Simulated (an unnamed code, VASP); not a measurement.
# GaS in two plane-wave programs, part 2 of 2

Aim: how closely do two programs agree when they are given the same cell, functional and k mesh?

VASP 6.6.1 and the unnamed code.

So far: Set-up; VASP: G0W0 gap, PBE.

In doubt: GW ran without a cut-off Coulomb interaction for the vacuum, so the values of those runs are not to be relied on.

## Step 3: unnamed code: G0W0 gap, PBE

Level of this step: the unnamed code beside VASP: G0W0 on Kohn-Sham DFT, plane waves, PBE, G0W0 (unnamed code).

The unnamed code runs on its default PAW (the set named soft_2) files.

The same cell, functional and mesh now go to the unnamed code, which takes its cutoff from its data sets.

Input file input.yaml:

```yaml
crystal:
  lattice:
    - [3.477106, 0.0, 0.0]
    - [-1.738553, 3.0112621277, 0.0]
    - [0.0, 0.0, 12.0]
  atoms:
    - { symbol: Ga, position: [0.3333333333, 0.6666666667, 0.6026872956] }
    - { symbol: Ga, position: [0.3333333333, 0.6666666667, 0.3973127043] }
    - { symbol: S, position: [0.6666666667, 0.3333333333, 0.6988557852] }
    - { symbol: S, position: [0.6666666667, 0.3333333333, 0.3011442148] }
hamiltonian:
  xc: pbe
  pseudopotentials: { kind: paw }
kpoints:
  mp_grid: { grid: [9, 9, 1] }
scf:
  occupations: { method: fixed }
gw:
  n_empty_bands: 229
  ecut_chi: 90.0
  qp_bands: [v2, c2]
  qp_kpoints: band_edges
  screening: { model: contour_deformation }
```

The run is started by

```
$ dft run input.yaml --threads 4 --pin off --max-ram 9216MiB --backend cpu --events-out ev --progress --plain --runs-dir out
```

Numbers of over 12 decimals in the logs are rounded to 6 here.

Log:

```text
Engine: dft, aarch64-unknown-linux-gnu
Pseudopotentials: kind: paw
Pseudopotential: Ga, paw, valence charge 13, recommended cutoff 420 eV (normal), Ga.paw
Pseudopotential: S, paw, valence charge 6, recommended cutoff 420 eV (normal), S.paw
Functional definition: PBE
  parameter kappa = 0.804
  parameter beta = 0.066725
  exchange = pbe_x(kappa = kappa, mu = beta*pi^2/3)
  correlation = pbe_c(beta = beta)
Crystal: 4 atoms, lattice volume = 125.646 Å³
Basis set: ecut = 420 eV, 2471 PW (Γ)
Bands: 23, of which v1, the nominal top of the filled ones, is band 19 counted from 1 (18 counted from 0)
Symmetry: 12 space group operations
Space group: P-6m2 (ITA 187), of the structure as read, at distance tolerance 5.0e-5 Å
k-points: 12 of 81 (time reversal used)
Non-local potential: Ga, projectors of the file, l = 0: 2, l = 1: 2, l = 2: 3, l = 3: 1
Non-local potential: S, projectors of the file, l = 0: 2, l = 1: 2, l = 2: 2
PAW form: soft (Blöchl's): semilocal exchange-correlation on the pseudo side does not see the compensation charge
PAW one-centre angular grid: Ga, 590 points (default); XC on 64 Gauss nodes
PAW one-centre angular grid: S, 110 points (default); XC on 64 Gauss nodes
Initial density: superposition of atomic densities (neutral atoms: chi_scale 0, normalization atom), corrected by the library's trained network
Initial wavefunctions: pseudopotential atomic-orbital guess
Functional: x = pbe(κ = 0.804, μ = 0.219515), c = pbe(β = 0.066725)
SCF iter   1: F=—  HF=-9372.659696 eV  |F-HF|=—  |Δ(HF+E_count)|=         —  Δρ=1.47e-3  dr2=5.24e-3  ethr=1.77e-3  ⟨swp⟩=5.2  Hψ=1105  notcnv=0  defer=23
preconditioner: auto → Resta (q_TF=auto, 2.235 Å⁻¹)  ε∞=3.1  [insulator: Δε(μ)=2.740 eV  Ē_g=14.211 eV  n_scr=26 (ndim 8)  ℏωp=20.4 eV  f_vac=0.356  ε∞_Penn≈3.1  vacuum switching on, ρ_ref=1.5e-2 e/Å³]
SCF iter   2: F=—  HF=-9372.657475 eV  |F-HF|=—  |Δ(HF+E_count)|=   2.22e-3  Δρ=6.86e-4  dr2=6.70e-4  ethr=1.38e-5  ⟨swp⟩=2.5  Hψ=630  notcnv=0  defer=24
SCF iter   3: F=—  HF=-9372.657617 eV  |F-HF|=—  |Δ(HF+E_count)|=   1.42e-4  Δρ=2.94e-4  dr2=1.78e-4  ethr=1.76e-6  ⟨swp⟩=3.0  Hψ=519  notcnv=0  defer=24
SCF iter   4: F=—  HF=-9372.657658 eV  |F-HF|=—  |Δ(HF+E_count)|=   4.10e-5  Δρ=1.02e-4  dr2=1.40e-5  ethr=4.68e-7  ⟨swp⟩=2.0  Hψ=506  notcnv=0  defer=23
SCF iter   5: F=—  HF=-9372.657653 eV  |F-HF|=—  |Δ(HF+E_count)|=   5.24e-6  Δρ=4.31e-5  dr2=1.65e-6  ethr=3.69e-8  ⟨swp⟩=2.0  Hψ=502  notcnv=0  defer=20
SCF iter   6: F=—  HF=-9372.657655 eV  |F-HF|=—  |Δ(HF+E_count)|=   1.90e-6  Δρ=8.82e-6  dr2=1.04e-7  ethr=4.34e-9  ⟨swp⟩=2.0  Hψ=504  notcnv=0  defer=21
SCF iter   7: F=-9372.657655 eV  HF=-9372.657655 eV  |F-HF|=2.11e-9  |Δ(HF+E_count)|=   1.35e-7  Δρ=2.10e-6  dr2=5.19e-9  ethr=2.63e-10  ⟨swp⟩=5.7  Hψ=896  notcnv=0
SCF 1 converged in 7 iterations: F = -9372.657655 eV  dr2 = 5.19e-9
  greatest PAW one-centre occupation: 0.995 electrons in one spin orbital (limit 2), on the Ga atom at site 0 (counted from 0), in its partial waves of l = 2
NSCF: frozen V_eff on 12 k-points
G₀W₀ screening: q 1/12
G₀W₀ screening: q 2/12 (q-point 7)
G₀W₀ screening: q 3/12 (q-point 8)
G₀W₀ screening: q 4/12 (q-point 11)
G₀W₀ screening: q 5/12 (q-point 2)
G₀W₀ screening: q 6/12 (q-point 3)
G₀W₀ screening: q 7/12 (q-point 4)
G₀W₀ screening: q 8/12 (q-point 5)
G₀W₀ screening: q 9/12 (q-point 6)
G₀W₀ screening: q 10/12 (q-point 9)
G₀W₀ screening: q 11/12 (q-point 10)
G₀W₀ screening: q 12/12
G₀W₀ self-energy: k 1/12
G₀W₀ self-energy: k 2/12
G₀W₀ self-energy: k 3/12
G₀W₀ self-energy: k 4/12
G₀W₀ self-energy: k 5/12
G₀W₀ self-energy: k 6/12
G₀W₀ self-energy: k 7/12
G₀W₀ self-energy: k 8/12
G₀W₀ self-energy: k 9/12
G₀W₀ self-energy: k 10/12
G₀W₀ self-energy: k 11/12
G₀W₀ self-energy: k 12/12
NSCF: frozen V_eff on 1 k-points
NSCF: frozen V_eff on 1 k-points
[...]
SCF converged after 7 iterations
Free energy (F): -9372.657655 eV
Harris-Foulkes:  -9372.657655 eV  (|F-HF|=2.11e-9)
Internal energy: -9372.657655 eV  (E = F + TS)
E sigma→0 (E₀):  -9372.657655 eV
Fermi energy:    1.602271 eV
--- Per-component energies (eV) ---
  E_band       = -300.864112
  E_kinetic    = 445.874664
  E_local      = -10316.306874  (includes V_loc(G=0)·N_el)
  E_nonlocal   = 907.829656
  E_hartree    = 4893.264083
  E_xc         = -332.492870
  E_vxc        = -290.972614  (∫ρ·V_xc dr)
  E_paw        = -5179.229420  (= ΣΔE_a)
  E_vpaw       = -833.817537  (= ΣTr[D̂ρ^β])
  E_aug_tail   = -0.000230  (compensation charges beyond the density's cutoff)
  E_ewald      = 208.403336
  E_smearing   = -0.000000  (= −TS)
  E_closure    = 0.000000  (closes the sum)
  Σ components = -9372.657655   (vs F -9372.657655, Δ=0.00e0)
--- Band table (eV; the first three rows and the last of 12) ---
  k-point 0: bands = [... 15 lower, 1.3707, 1.4408, 1.4507, 1.4507, 4.9879, 6.1579, 7.4061, 7.7352]
  k-point 1: bands = [... 15 lower, 0.5937, 1.1576, 1.2584, 1.5398, 5.5322, 6.5824, 7.2228, 7.7313]
  k-point 2: bands = [... 15 lower, -0.5457, 0.6901, 0.8313, 1.5933, 5.5120, 5.8187, 7.4971, 7.6875]
  k-point 11: bands = [... 15 lower, -1.9800, -0.4226, 0.1699, 0.4221, 4.3599, 5.6859, 6.6435, 7.3078]
--- G₀W₀: contour deformation, 6 samples at zero and on the imaginary axis and 1 off it, 81 q-points, 229 empty bands' worth ---
  eigenvalues of the whole cell's RPA ε∞ on this k-mesh (on a slab, of 1 + 4πα/V) = 2.0753, 4.7262, 4.7262; static W/v taken at q = 0 is 0.825558
  gw.qp_kpoints: band_edges: 12 of 12 stored k-points solved, in 1 pass; an edge of the gap read off the rows below is read off those points alone
    ik  band        ε_KS         Σx   Σc(E_QP)       V_xc       Z   E_QP_lin       E_QP  E_QP is
     0    18      1.4507   -19.3221     1.9399   -16.7608  0.7583     0.8239     0.8293  root
     0    19      1.4507   -19.3221     1.9399   -16.7608  0.7583     0.8239     0.8293  root
     0    20      4.9879   -10.0023    -3.7084   -14.4402  0.7878     5.7238     5.7174  root
     0    21      6.1579    -8.8427    -4.0028   -13.5579  0.7914     6.8771     6.8702  root
     1    18      1.2584   -19.2112     1.9967   -16.5748  0.7569     0.6127     0.6187  root
     1    19      1.5398   -16.4460     1.7675   -13.9100  0.7607     0.7620     0.7713  root
     1    20      5.5322   -10.3176    -3.8116   -14.9033  0.7787     6.3147     6.3063  root
     1    21      6.5824    -8.4364    -4.0769   -13.2195  0.7820     7.2976     7.2886  root
     2    18      0.8313   -19.0187     2.1309   -16.2110  0.7535     0.1471     0.1545  root
     2    19      1.5933   -16.7095     1.7037   -14.2590  0.7612     0.8381     0.8465  root
     2    20      5.5120    -7.5965    -3.7483   -11.8826  0.7904     6.0538     6.0497  root
     2    21      5.8187   -10.2495    -3.9810   -15.0686  0.7736     6.6677     6.6568  root
     3    18      0.4182   -18.8704     2.2609   -15.9023  0.7499    -0.2979    -0.2890  root
     3    19      1.3151   -16.7255     1.6798   -14.3076  0.7605     0.5686     0.5771  root
     3    20      4.6669    -7.9049    -3.4494   -11.7922  0.7929     5.1071     5.1048  root
     3    21      5.3074    -9.8599    -3.8128   -14.4811  0.7804     6.1247     6.1158  root
     4    18      0.1780   -18.7933     2.3359   -15.7348  0.7476    -0.5543    -0.5445  root
     4    19      0.6551   -16.0812     1.7447   -13.5660  0.7578    -0.1259    -0.1153  root
     4    20      4.4343    -8.6660    -3.2885   -12.3501  0.7894     4.8317     4.8299  root
     4    21      4.7992    -9.6125    -3.6519   -14.0358  0.7853     5.5780     5.5706  root
     5    18      0.8043   -18.8922     2.1116   -16.1040  0.7535     0.1203     0.1277  root
     5    19      1.6023   -16.6088     1.7153   -14.1412  0.7613     0.8413     0.8500  root
     5    20      5.9901   -10.5979    -4.0220   -15.4738  0.7686     6.8562     6.8439  root
     5    21      6.2410    -7.9574    -3.8899   -12.4423  0.7801     6.8426     6.8361  root
[...]
10    18      0.0591   -18.0557     2.6021   -14.6874  0.7310    -0.7214    -0.7072  root
    10    19      0.6793   -16.2816     1.7251   -13.7877  0.7599    -0.0997    -0.0896  root
    10    20      4.6766    -8.1211    -3.3350   -11.8293  0.7861     5.0515     5.0498  root
    10    21      5.5461    -9.6636    -3.8827   -14.3603  0.7766     6.3701     6.3601  root
    11    18      0.1699   -18.1230     2.5751   -14.7865  0.7323    -0.6050    -0.5914  root
    11    19      0.4221   -15.9069     1.6636   -13.4551  0.7635    -0.3766    -0.3660  root
    11    20      4.3599    -7.6120    -3.2787   -11.2336  0.7905     4.7042     4.7029  root
    11    21      5.6859    -9.8736    -3.9637   -14.6857  0.7748     6.5456     6.5342  root
```

Run time: 2.4 min. Hardware: 4 threads of Arm Neoverse V1, shared host; peak memory 1.2 GiB.

Reading the cycles: dr2 is the Hartree energy of the density residual (eV), the measure of convergence; HF is the Harris–Foulkes estimate of the energy, which meets the free energy F at convergence.

## Step 4: Side by side

Known differences besides the PAW data sets themselves: the two programs' PAW sets differ in cores and partial waves, which matters most in GW; the cutoff is 420 eV in the unnamed code and 430 eV in VASP; VASP leaves aspherical gradient terms in its spheres out (LASPH is not set), the unnamed code keeps them; the unnamed code integrates over frequency by contour deformation, VASP on a grid of NOMEGA points. Total energies have different zeros and are not compared.

The two programs side by side:

```
                 quantity  unnamed  VASP  difference
G0W0 gap on the mesh (eV)    3.86  3.86        0.00
    PBE gap under it (eV)    2.76  2.75       +0.01
```

## Step 5: Outcome

```
difference in G0W0 gap on the mesh (G0W0 gap, PBE) : 0.0036 eV
```

**Reading.** The difference in G0W0 gap on the mesh is 0.0036 eV (G0W0 gap, PBE), within the 0.15 eV picked in this series as the mark of a large difference. Differences of this kind measure data sets and numerical settings, not the functional's error against experiment.

[Lines on the potential files, build, host, timing and source positions are cut from VASP's logs without a mark.]

[Logs are printed without paths, hosts, clocks, repeated set-up lines and the standing remarks that a program may print on its own settings, such as how far it seeks lower states.]

[Hosts, paths, dates, database ids (printed as entryN), source tags and the programs' standing remarks are cut or masked in the printed files.]
